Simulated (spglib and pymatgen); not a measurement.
# TlGeBr3 in Pnma

Space group Pnma (No. 62); a = 9.5026 Å, b = 4.1812 Å, c = 15.5490 Å, α = β = γ = 90.00°

| atom | site | symmetry | x | y | z |
|---|---|---|---|---|---|
| Tl | 4c | .m. | 0.0790 | 0.7500 | 0.3314 |
| Ge | 4c | .m. | 0.1618 | 0.2500 | 0.0639 |
| Br | 4c | .m. | 0.1672 | 0.2500 | 0.4964 |
| Br | 4c | .m. | 0.0176 | 0.2500 | 0.8801 |
| Br | 4c | .m. | 0.2966 | 0.2500 | 0.2073 |

Question: Describe the stacking of atomic layers parallel to (010) and the surface mesh of an ideal cut.

Answer: Surface mesh 9.503 Å × 15.549 Å, angle 90.0°, area 147.76 Å². The stacking repeats (up to a lateral shift) every 4.181 Å. Layers (atoms within 0.1 Å grouped), per mesh:

```tsv
layer	height (Å)	atoms	formal charge	gap to next (Å)
1	0.00	Br6 Ge2 Tl2	0	2.09
2	2.09	Br6 Ge2 Tl2	0	2.09
```

With formal charges Tl +1, Ge +2, Br -1: every layer is neutral, Tasker type I (non-polar).

The structure is the DFT-relaxed one (GGA, GGA+U or r2SCAN) of Materials Project entry mp-998746. By spglib and pymatgen, symprec 0.01 Å.
